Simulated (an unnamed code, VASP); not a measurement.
# Cross-check of GaP between VASP and the unnamed code

One calculation is typed for both programs; each brings its own data sets and cutoff. How far apart do they land?

Main program and level: unnamed code; plane waves, with VASP 6.6.1 beside it; band structure at PBE and single point at PBE.

### Step 1. The starting structure

It takes space group F-43m (No. 216, cubic). Conventional cell: a = 5.451 Å, b = 5.451 Å, c = 5.451 Å, α = 90.00°, β = 90.00°, γ = 90.00°. Nearest to Ga lie 4 P at 2.36 Å. Nearest to P lie 4 Ga at 2.36 Å. Farther neighbours are not listed.

As a file:

```cif
data_structure
_symmetry_space_group_name_H-M 'F-43m'
_symmetry_Int_Tables_number 216
_cell_length_a 5.4505
_cell_length_b 5.4505
_cell_length_c 5.4505
_cell_angle_alpha 90.000
_cell_angle_beta 90.000
_cell_angle_gamma 90.000
_cell_volume 161.92
loop_
_atom_site_label
_atom_site_type_symbol
_atom_site_symmetry_multiplicity
_atom_site_Wyckoff_symbol
_atom_site_fract_x
_atom_site_fract_y
_atom_site_fract_z
_atom_site_occupancy
Ga1 Ga 4 a 0.00000 0.00000 0.00000 1
P1 P 4 d 0.25000 0.25000 0.75000 1
```

### Step 2. The unnamed code: band structure, PBE

The unnamed code runs on its default PAW (the set named soft_2) files.

The same path points are solved in both programs, so levels can be compared one by one.

Contents of input.yaml:

```yaml
crystal:
  lattice:
    - [0.0, 2.72525, 2.72525]
    - [2.72525, 0.0, 2.72525]
    - [2.72525, 2.72525, 0.0]
  atoms:
    - { symbol: Ga, position: [0.0, 0.0, 0.0] }
    - { symbol: P, position: [0.25, 0.25, 0.25] }
hamiltonian:
  xc: pbe
  pseudopotentials: { kind: paw }
kpoints:
  mp_grid: { grid: [4, 4, 4] }
  band_path:
    path:
      - [0.0, 0.0, 0.0]
      - [0.18182, 0.0, 0.18182]
      - [0.36364, 0.0, 0.36364]
      - [0.40909, 0.0, 0.40909]
      - [0.5, 0.0, 0.5]
      - [0.5, 0.09091, 0.59091]
      - [0.5, 0.18182, 0.68182]
      - [0.5, 0.25, 0.75]
      - [0.45455, 0.29545, 0.75]
      - [0.40909, 0.34091, 0.75]
      - [0.375, 0.375, 0.75]
      - [0.20455, 0.20455, 0.40909]
      - [0.06818, 0.06818, 0.13636]
      - [0.04545, 0.04545, 0.04545]
      - [0.22727, 0.22727, 0.22727]
      - [0.40909, 0.40909, 0.40909]
      - [0.51136, 0.47727, 0.51136]
      - [0.55682, 0.38636, 0.55682]
      - [0.60227, 0.29545, 0.60227]
      - [0.61364, 0.25, 0.63636]
      - [0.56818, 0.25, 0.68182]
      - [0.51136, 0.25, 0.73864]
      - [0.5, 0.29545, 0.70455]
      - [0.5, 0.38636, 0.61364]
      - [0.5, 0.47727, 0.52273]
      - [0.47727, 0.47727, 0.54545]
      - [0.43182, 0.43182, 0.63636]
      - [0.38636, 0.38636, 0.72727]
      - [0.60227, 0.20455, 0.60227]
      - [0.55682, 0.11364, 0.55682]
      - [0.5, 0.0, 0.5]
    npoints: 1
scf:
  occupations: { method: gaussian, width: 0.01 }
  n_extra_bands: 7
output:
  forces: true
  stress: true
  eigenvalues: true
  write_density: true
  write_potential: true
  elf: true
  volumetric_format: npy
```

On the command line:

```bash
$ dft run input.yaml --threads 2 --pin off --max-ram 4608MiB --backend cpu --events-out ev --progress --plain --runs-dir out
```

Numbers of over 12 decimals in the logs are rounded to 6 here.

What it wrote:

```text
scf.n_extra_bands = 7 over 9 filled bands (N_el = 18.0): the run solves 16 bands
Engine: dft, aarch64-unknown-linux-gnu
Pseudopotentials: kind: paw
Pseudopotential: Ga, paw, valence charge 13, recommended cutoff 420 eV (normal), Ga.paw
Pseudopotential: P, paw, valence charge 5, recommended cutoff 420 eV (normal), P.paw
Functional definition: PBE
  parameter kappa = 0.804
  parameter beta = 0.066725
  exchange = pbe_x(kappa = kappa, mu = beta*pi^2/3)
  correlation = pbe_c(beta = beta)
Crystal: 2 atoms, lattice volume = 40.481 Å³
Basis set: ecut = 420 eV, 749 PW (Γ), exchange–correlation on 54×54×54 points (8 copies of the dense FFT grid, shifted against one another)
Bands: 16, of which v1, the nominal top of the filled ones, is band 9 counted from 1 (8 counted from 0)
Symmetry: 24 space group operations
Space group: F-43m (ITA 216), of the structure as read, at distance tolerance 3.4e-5 Å
k-points: 8 of 64 (time reversal used)
Non-local potential: Ga, projectors of the file, l = 0: 2, l = 1: 2, l = 2: 3, l = 3: 1
Non-local potential: P, projectors of the file, l = 0: 2, l = 1: 2, l = 2: 2
PAW form: soft (Blöchl's): semilocal exchange-correlation on the pseudo side does not see the compensation charge
PAW one-centre angular grid: Ga, 590 points (default); XC on 64 Gauss nodes
PAW one-centre angular grid: P, 110 points (default); XC on 64 Gauss nodes
Initial density: superposition of atomic densities (neutral atoms: chi_scale 0, normalization atom), corrected by the library's trained network
Initial wavefunctions: pseudopotential atomic-orbital guess
Functional: x = pbe(κ = 0.804, μ = 0.219515), c = pbe(β = 0.066725)
SCF iter   1: F=—  HF=-4539.408791 eV  |F-HF|=—  |Δ(HF+E_count)|=         —  Δρ=2.29e-3  dr2=1.10e-3  ethr=1.77e-3  ⟨swp⟩=6.8  Hψ=851  notcnv=0
preconditioner: auto → none  [insulator: Δε(μ)=1.644 eV  Ē_g=18.054 eV  σ=0.010 eV  W_gap=1.00  n_scr=14 (ndim 8)  ℏωp=24.8 eV  f_vac=0.011  D(μ)=0.00/eV (n_scr^D=0)  ε∞_Penn≈2.9]
SCF iter   2: F=—  HF=-4539.408339 eV  |F-HF|=—  |Δ(HF+E_count)|=   4.52e-4  Δρ=1.34e-3  dr2=4.15e-4  ethr=6.12e-6  ⟨swp⟩=2.9  Hψ=321  notcnv=0  defer=21
SCF iter   3: F=—  HF=-4539.408059 eV  |F-HF|=—  |Δ(HF+E_count)|=   2.80e-4  Δρ=4.94e-4  dr2=5.38e-5  ethr=2.30e-6  ⟨swp⟩=2.0  Hψ=214  notcnv=0  defer=21
SCF iter   4: F=—  HF=-4539.408062 eV  |F-HF|=—  |Δ(HF+E_count)|=   2.83e-6  Δρ=1.47e-4  dr2=4.66e-6  ethr=2.99e-7  ⟨swp⟩=2.1  Hψ=181  notcnv=0  defer=21
SCF iter   5: F=—  HF=-4539.408068 eV  |F-HF|=—  |Δ(HF+E_count)|=   6.29e-6  Δρ=3.31e-5  dr2=2.38e-7  ethr=2.59e-8  ⟨swp⟩=3.0  Hψ=196  notcnv=0  defer=21
SCF iter   6: F=-4539.408068 eV  HF=-4539.408068 eV  |F-HF|=1.24e-8  |Δ(HF+E_count)|=   1.00e-7  Δρ=1.12e-5  dr2=2.35e-8  ethr=5.56e-10  ⟨swp⟩=12.2  Hψ=918  notcnv=0
SCF 1 converged in 6 iterations: F = -4539.408068 eV  dr2 = 2.35e-8
  greatest PAW one-centre occupation: 0.994 electrons in one spin orbital (limit 2), on the Ga atom at site 0 (counted from 0), in its partial waves of l = 2
NSCF: frozen V_eff on 31 k-points
SCF converged after 6 iterations
Free energy (F): -4539.408068 eV
Harris-Foulkes:  -4539.408068 eV  (|F-HF|=1.24e-8)
Internal energy: -4539.408068 eV  (E = F + TS)
E sigma→0 (E₀):  -4539.408068 eV
Fermi energy:    7.946067 eV
--- Per-component energies (eV) ---
  E_band       = -57.821015
  E_kinetic    = 186.778776
  E_local      = -2201.177523  (includes V_loc(G=0)·N_el)
  E_nonlocal   = 459.085506
  E_hartree    = 1018.098996
  E_xc         = -130.813258
  E_vxc        = -119.085668  (∫ρ·V_xc dr)
  E_paw        = -2558.735517  (= ΣΔE_a)
  E_vpaw       = -419.612100  (= ΣTr[D̂ρ^β])
  E_aug_tail   = -0.000104  (compensation charges beyond the density's cutoff)
  E_ewald      = -1312.644944
  E_smearing   = -0.000000  (= −TS)
  E_closure    = 0.000000  (closes the sum)
  Σ components = -4539.408068   (vs F -4539.408068, Δ=0.00e0)
--- Forces (eV/Å), atoms counted from 1 ---
  atom   1  Ga     0.00000000    -0.00000000     0.00000000
  atom   2  P     -0.00000000    -0.00000000    -0.00000000
  max |Σ_I F_I| component: 9.25e-17 eV/Å
--- Stress (GPa, compression-positive) ---
        2.928647       0.000000      -0.000000
       -0.000000       2.928647       0.000000
       -0.000000       0.000000       2.928647
  P = ⅓ Tr σ = 2.9286 GPa (29.286 kbar)
--- Band table (eV; the first three rows and the last of 8) ---
  k-point 0: bands = [... 5 lower, -5.3691, 7.1316, 7.1316, 7.1316, 8.9509, 10.9864, 10.9864, 10.9864, ... 3 higher]
  k-point 1: bands = [... 5 lower, -4.5925, 3.2440, 6.4645, 6.4645, 9.2706, 11.8439, 11.8439, 13.4732, ... 3 higher]
  k-point 2: bands = [... 5 lower, -3.2974, 0.4779, 6.0070, 6.0070, 8.7872, 11.8176, 11.8176, 15.3976, ... 3 higher]
  k-point 7: bands = [... 5 lower, -2.2986, 0.5580, 3.5434, 3.6947, 11.8189, 11.9815, 13.2063, 13.2586, ... 3 higher]
```

Wall time 1.6 s (2 threads of Arm Neoverse N1, shared host); peak memory 0.28 GiB; 2.9 s of CPU time.

### Step 3. VASP: band structure, PBE

The same cell, functional, mesh and smearing now go to VASP, with its own data sets and cutoff.

Lines of VASP's logs that name or quote its potential files are left out.

Contents of INCAR:

```
SYSTEM = GaP
PREC = Accurate
ENCUT = 430
EDIFF = 1E-08
NELM = 100
ISMEAR = 0
SIGMA = 0.01
LREAL = .FALSE.
ALGO = Normal
GGA = PE
NBANDS = 15
LORBIT = 11
LWAVE = .TRUE.
LCHARG = .FALSE.
KPAR = 8
```

Contents of POSCAR:

```
GaP
1.0
    0.0000000000      2.7252500000      2.7252500000
    2.7252500000      0.0000000000      2.7252500000
    2.7252500000      2.7252500000      0.0000000000
Ga P
1 1
Direct
    0.0000000000      0.0000000000      0.0000000000
    0.2500000000      0.2500000000      0.2500000000
```

Contents of KPOINTS:

```
Automatic mesh
0
Gamma
4 4 4
0 0 0
```

Contents of KPOINTS_OPT:

```
Line mode
12
Line-mode
Reciprocal
  0.00000000   0.00000000   0.00000000 GAMMA
  0.50000000   0.00000000   0.50000000 X

  0.50000000   0.00000000   0.50000000 X
  0.50000000   0.25000000   0.75000000 W

  0.50000000   0.25000000   0.75000000 W
  0.37500000   0.37500000   0.75000000 K

  0.37500000   0.37500000   0.75000000 K
  0.00000000   0.00000000   0.00000000 GAMMA

  0.00000000   0.00000000   0.00000000 GAMMA
  0.50000000   0.50000000   0.50000000 L

  0.50000000   0.50000000   0.50000000 L
  0.62500000   0.25000000   0.62500000 U

  0.62500000   0.25000000   0.62500000 U
  0.50000000   0.25000000   0.75000000 W

  0.50000000   0.25000000   0.75000000 W
  0.50000000   0.50000000   0.50000000 L

  0.50000000   0.50000000   0.50000000 L
  0.37500000   0.37500000   0.75000000 K

  0.62500000   0.25000000   0.62500000 U
  0.50000000   0.00000000   0.50000000 X
```

Potentials, in the order of the species: Ga_d_GW and P_GW (PBE family, release 64).

On the command line:

```bash
$ mpirun -np 8 vasp_std
```

What it wrote:

```text
[banner, memory and clock lines left out]
running    8 mpi-ranks, on    1 nodes
 distrk:  each k-point on    1 cores,    8 groups
 distr:  one band on    1 cores,    1 groups

 POSCAR found type information on POSCAR GaP
 POSCAR found :  2 types and       2 ions
|                                                                             |
|           W    W    AA    RRRRR   N    N  II  N    N   GGGG   !!!           |
|           W    W   A  A   R    R  NN   N  II  NN   N  G    G  !!!           |
|           W    W  A    A  R    R  N N  N  II  N N  N  G       !!!           |
|           W WW W  AAAAAA  RRRRR   N  N N  II  N  N N  G  GGG   !            |
|           WW  WW  A    A  R   R   N   NN  II  N   NN  G    G                |
|           W    W  A    A  R    R  N    N  II  N    N   GGGG   !!!           |
|                                                                             |
|     For optimal performance we recommend to set                             |
|       NCORE = 2 up to number-of-cores-per-socket                            |
|     NCORE specifies how many cores store one orbital (NPAR=cpu/NCORE).      |
|     This setting can greatly improve the performance of VASP for DFT.       |
|     The default, NCORE=1 might be grossly inefficient on modern             |
|     multi-core architectures or massively parallel machines. Do your        |
|     Unfortunately you need to use the default for GW and RPA                |
|     calculations (for HF NCORE is supported but not extensively tested      |
|     yet).                                                                   |
|                                                                             |

 LDA part: xc-table for (Slater+PW92), standard interpolation
 POSCAR, INCAR and KPOINTS ok, starting setup
 FFT: planning ... GRIDC
 FFT: planning ... GRID_SOFT
 FFT: planning ... GRID
 WAVECAR not read
 entering main loop
       N       E                     dE             d eps       ncg     rms          rms(c)
DAV:   1     0.117725133690E+03    0.11773E+03   -0.96269E+03   272   0.136E+03
DAV:   2    -0.412112655167E+00   -0.11814E+03   -0.11390E+03   275   0.325E+02
DAV:   3    -0.894442945254E+01   -0.85323E+01   -0.84321E+01   346   0.112E+02
DAV:   4    -0.926359886950E+01   -0.31917E+00   -0.31911E+00   384   0.217E+01
DAV:   5    -0.926638563568E+01   -0.27868E-02   -0.27867E-02   339   0.150E+00    0.487E+00
DAV:   6    -0.898726357780E+01    0.27912E+00   -0.48901E-01   374   0.147E+01    0.276E+00
DAV:   7    -0.895366692607E+01    0.33597E-01   -0.11256E-01   324   0.295E+00    0.102E+00
DAV:   8    -0.895445028892E+01   -0.78336E-03   -0.91490E-03   270   0.747E-01    0.155E-01
DAV:   9    -0.895494952823E+01   -0.49924E-03   -0.12109E-03   340   0.352E-01    0.518E-02
DAV:  10    -0.895513809361E+01   -0.18857E-03   -0.20978E-04   276   0.118E-01    0.139E-02
DAV:  11    -0.895515048106E+01   -0.12387E-04   -0.23928E-05   395   0.473E-02    0.316E-03
DAV:  12    -0.895515131004E+01   -0.82898E-06   -0.17174E-06   269   0.944E-03    0.650E-04
DAV:  13    -0.895515123999E+01    0.70051E-07   -0.83804E-08   385   0.249E-03    0.111E-04
DAV:  14    -0.895515123743E+01    0.25602E-08   -0.63527E-09   248   0.899E-04
   1 F= -.89551512E+01 E0= -.89551512E+01  d E =-.121801E-47
 Start KPOINTS_OPT (optional k-point list driver)
k-point batch [1-8\120]
       N       E                     dE             ncg
DAV:   1     0.286740544748E+03   -0.13266E+04      256
DAV:   2    -0.705219336234E+03   -0.99196E+03      275
DAV:   3    -0.784818955035E+03   -0.79600E+02      317
DAV:   4    -0.787629217316E+03   -0.28103E+01      350
DAV:   5    -0.787726893290E+03   -0.97676E-01      357
DAV:   6    -0.787729249083E+03   -0.23558E-02      322
DAV:   7    -0.787729367500E+03   -0.11842E-03      371
DAV:   8    -0.787729368609E+03   -0.11088E-05      342
DAV:   9    -0.787729368645E+03   -0.36370E-07      332
DAV:  10    -0.787729368646E+03   -0.10015E-08      260
[...]
k-point batch [113-120\120]
       N       E                     dE             ncg
DAV:   1     0.519216198664E+02   -0.49056E+04      280
DAV:   2    -0.812940189103E+03   -0.86486E+03      261
DAV:   3    -0.878153017588E+03   -0.65213E+02      345
DAV:   4    -0.880619531162E+03   -0.24665E+01      449
DAV:   5    -0.880630687180E+03   -0.11156E-01      296
DAV:   6    -0.880631165949E+03   -0.47877E-03      402
DAV:   7    -0.880631172906E+03   -0.69571E-05      356
DAV:   8    -0.880631173225E+03   -0.31878E-06      417
DAV:   9    -0.880631173230E+03   -0.53070E-08      291
 writing wavefunctions
```

OUTCAR, selected parts (step 3):

```text
ion  position               nearest neighbor table
   1  0.000  0.000  0.000-   2 2.36   2 2.36   2 2.36   2 2.36
   2  0.250  0.250  0.250-   1 2.36   1 2.36   1 2.36   1 2.36

  LATTYP: Found a face centered cubic cell.
 ALAT       =     5.4505000000

 Subroutine GETGRP returns: Found 24 space group operations
 (whereof 24 operations were pure point group operations)

The static configuration has the point symmetry T_d .

 Found      8 irreducible k-points:

   k-points           NKPTS =      8   k-points in BZ     NKDIM =      8   number of bands    NBANDS=     15

   dimension x,y,z NGX =    28 NGY =   28 NGZ =   28
   dimension x,y,z NGXF=    56 NGYF=   56 NGZF=   56

   ENCUT  =  430.0 eV  31.60 Ry    5.62 a.u.   6.52  6.52  6.52*2*pi/ulx,y,z

   NELECT =      18.0000    total number of electrons

 k-points in reciprocal lattice and weights: Automatic mesh
   0.00000000  0.00000000  0.00000000       0.016
   0.25000000  0.00000000  0.00000000       0.125
   0.50000000  0.00000000  0.00000000       0.062
   0.25000000  0.25000000  0.00000000       0.094
   0.50000000  0.25000000  0.00000000       0.375
  -0.25000000  0.25000000  0.00000000       0.188
   0.50000000  0.50000000  0.00000000       0.047
  -0.25000000  0.50000000  0.25000000       0.094

 average (electrostatic) potential at core
       1 -65.6692       2 -74.7321

 E-fermi :   4.5062

 k-point     1 :       0.0000    0.0000    0.0000
  band No.  band energies     occupation
    ...
      5     -10.0914      2.00000
      6      -8.0963      2.00000
      7       4.4052      2.00000
      8       4.4052      2.00000
      9       4.4052      2.00000
     10       6.2183      0.00000
     11       8.2588      0.00000
     12       8.2588      0.00000
     13       8.2588      0.00000
     14      13.2092      0.00000
    ...

 k-point     2 :       0.2500    0.0000    0.0000
  band No.  band energies     occupation
    ...
      5     -10.0900      2.00000
      6      -7.3204      2.00000
      7       0.5160      2.00000
      8       3.7384      2.00000
      9       3.7384      2.00000
     10       6.5414      0.00000
     11       9.1168      0.00000
     12       9.1168      0.00000
     13      10.7465      0.00000
     14      13.3261      0.00000
    ...

 k-point     3 :       0.5000    0.0000    0.0000
  band No.  band energies     occupation
    ...
      5     -10.0839      2.00000
      6      -6.0267      2.00000
      7      -2.2488      2.00000
      8       3.2811      2.00000
      9       3.2811      2.00000
     10       6.0580      0.00000
     11       9.0900      0.00000
     12       9.0900      0.00000
     13      12.6742      0.00000
     14      15.2939      0.00000
    ...

  Total        0.7240806      0.7240806      0.7240806      0.0000000     -0.0000000      0.0000000
  in kB       28.6581707     28.6581707     28.6581707      0.0000000     -0.0000000      0.0000000
  external PRESSURE =      28.6581707 kB  Pullay stress =       0.0000000 kB

  energy-cutoff  :      430.00
  volume of cell :       40.48
      direct lattice vectors                 reciprocal lattice vectors
     0.000000000  2.725250000  2.725250000    -0.183469406  0.183469406  0.183469406
     2.725250000  0.000000000  2.725250000     0.183469406 -0.183469406  0.183469406
     2.725250000  2.725250000  0.000000000     0.183469406  0.183469406 -0.183469406

 POSITION                                       TOTAL-FORCE (eV/Angst)
 -----------------------------------------------------------------------------------
      0.00000      0.00000      0.00000         0.000000      0.000000      0.000000
      1.36262      1.36262      1.36262        -0.000000     -0.000000     -0.000000
 -----------------------------------------------------------------------------------
    total drift:                                0.000011      0.000011      0.000011

  FREE ENERGIE OF THE ION-ELECTRON SYSTEM (eV)
  ---------------------------------------------------
  free  energy   TOTEN  =        -8.9551512374 eV

  energy  without entropy=       -8.9551512374  energy(sigma->0) =       -8.95515124

 total charge
# of ion       s       p       d       tot
------------------------------------------
    1        0.842   0.857   9.966  11.665
    2        1.109   1.750   0.045   2.904
--------------------------------------------------
tot          1.951   2.607  10.011  14.569

[... 3 further parts left out ...]
```

The run ends at a pressure of 2.87 GPa.

(Part 1 of 2 ends here.)

[Lines on the potential files, build, host, timing and source positions are cut from VASP's logs without a mark.]

[Logs are printed without paths, hosts, clocks, repeated set-up lines and the standing remarks that a program may print on its own settings, such as how far it seeks lower states.]

[Hosts, paths, dates, database ids (printed as entryN), source tags and the programs' standing remarks are cut or masked in the printed files.]
